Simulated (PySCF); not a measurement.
Gas-phase reaction: 3 CH3CHF2 → 2 F2 + C4H6 (butadiene) + 2 CH3F

Method: PySCF energies plus ideal-gas RRHO corrections (1 bar). † marks an energy on the PBE0/def2-TZVP geometry and frequencies. MP2 and CCSD(T) freeze the core. All species are closed-shell singlets. B3LYP is the form with VWN-RPA correlation. MP2 isn't extrapolated to the basis-set limit; its ΔH°(298 K) is 1225.4 kJ in def2-SVP and 1205.5 kJ in def2-TZVPP. CCSD(T) isn't extrapolated to the basis-set limit; its ΔH°(298 K) is 1167.7 kJ in def2-SVP and 1152.7 kJ in def2-TZVPP. The harmonic model lacks anharmonicity and excited electronic states, which grow with temperature; levels with a mode under 35 cm⁻¹ are left out. Internal rotation in CH3CHF2, C4H6 (butadiene) is treated as a harmonic vibration of one conformer, which makes the entropy rough.

| level | ΔE electronic, kJ | ΔH°(298 K), kJ | ΔS°(298 K), J/K | ΔG°(1800 K), kJ |
|---|---|---|---|---|
| B3LYP/def2-TZVP† | 1149 | 1126 | 282 | 632 |
| CCSD(T)/def2-SVP† | 1190 | 1168 | 282 | 673 |
| MP2/def2-SVP† | 1248 | 1225 | 282 | 731 |
| MP2/def2-TZVPP† | 1228 | 1205 | 282 | 711 |
| PBE/def2-TZVP† | 1138 | 1115 | 282 | 621 |
| PBE0/def2-SVP† | 1261 | 1238 | 282 | 744 |
| r2SCAN/def2-TZVP† | 1200 | 1177 | 282 | 683 |
| LDA/def2-TZVP† | 1285 | 1263 | 282 | 768 |
| ωB97X-V/def2-TZVP† | 1219 | 1196 | 282 | 701 |
ΔH° is lowest at PBE/def2-TZVP† and highest at LDA/def2-TZVP†. No reference value is set beside these.
